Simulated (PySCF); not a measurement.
Gas-phase reaction: 2 TiCl₄.H₂O + O₂ ⇌ 2 TiCl₄ + 2 H₂O₂

Method: PySCF energies (xtb for GFN2) plus ideal-gas RRHO corrections (1 bar). † marks an energy on the PBE0/def2-TZVP geometry and frequencies; other levels use their own. 6-31G* has spherical d functions here. Open shells (unrestricted): O₂ (multiplicity 3); the rest are closed-shell singlets. GFN2 has no spin-polarisation term. B3LYP is the form with VWN-RPA correlation. Adducts (TiCl₄.H₂O) have no counterpoise correction, and HF, PBE, BLYP, B3LYP and PBE0 lack dispersion. TiCl₄.H₂O: computed as isolated molecules; such fragments, hydroxides, amides, oligomers or adducts are transient or little studied in the gas. Warning, point group unlike the PBE0 one: H₂O₂ (GFN2-xTB).

```csv
level,"ΔH°(298 K), kJ"
B3LYP/6-31G*,294
GFN2-xTB,47
HF/6-31G*,…
PBE/def2-SVP,…
PBE/def2-TZVP†,257
ωB97M-V/def2-TZVP†,…
ωB97X-V/def2-TZVP†,288
```

Problem. Some entries are withheld; supply them.

Solution. 
- HF/6-31G*, ΔH°(298 K), kJ: 395
- PBE/def2-SVP, ΔH°(298 K), kJ: 305
- ωB97M-V/def2-TZVP†, ΔH°(298 K), kJ: 285
